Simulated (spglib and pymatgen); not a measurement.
An unreduced description of a crystal follows.

```
CELL_PARAMETERS angstrom
      9.07798    -5.94729    -8.55342
      5.90007     0.15274     5.87625
      7.50604    -6.37230     0.95598
ATOMIC_POSITIONS crystal
  Co 0.30343 0.30555 0.91420
  Co 0.14426 0.30555 0.68744
  Co 0.46260 0.30555 0.36910
  Co 0.30343 0.30555 0.14234
  Ga 0.80343 0.30555 0.02827
  Ga 0.80343 0.30555 0.52827
  Tb 0.60512 0.30555 0.46273
  Tb 0.11432 0.92733 0.73223
  Tb 0.26622 0.86955 0.28348
  Tb 0.00174 0.30555 0.06611
  Tb 0.60512 0.30555 0.99043
  Tb 0.70222 0.74155 0.41148
  Tb 0.49254 0.68377 0.32431
  Tb 0.34064 0.74155 0.77306
  Tb 0.90464 0.86955 0.64506
  Tb 0.49254 0.68377 0.97579
  Tb 0.00174 0.30555 0.59381
  Tb 0.11432 0.92733 0.08075
```

Q: Find the space group, the conventional cell and the occupied Wyckoff positions.

A: Orthorhombic, point group mmm, Pearson symbol oI36; the primitive cell holds 18 atoms. Sites, in one of the equivalent choices of origin:

Space group Immm (No. 71); a = 9.3014 Å, b = 9.6478 Å, c = 9.8925 Å, α = β = γ = 90.00°

| atom | site | symmetry | x | y | z |
|---|---|---|---|---|---|
| Tb | 8l | m.. | 0.0000 | 0.3017 | 0.2639 |
| Tb | 8m | .m. | 0.1891 | 0.0000 | 0.3257 |
| Tb | 8n | ..m | 0.2180 | 0.1808 | 0.0000 |
| Ga | 2b | mmm | 0.5000 | 0.0000 | 0.0000 |
| Ga | 2d | mmm | 0.0000 | 0.5000 | 0.0000 |
| Co | 4h | m2m | 0.0000 | 0.1592 | 0.5000 |
| Co | 4i | mm2 | 0.0000 | 0.0000 | 0.1141 |

The structure is the DFT-relaxed one (GGA, GGA+U or r2SCAN) of Materials Project entry mp-1188624. By spglib and pymatgen, symprec 0.01 Å.
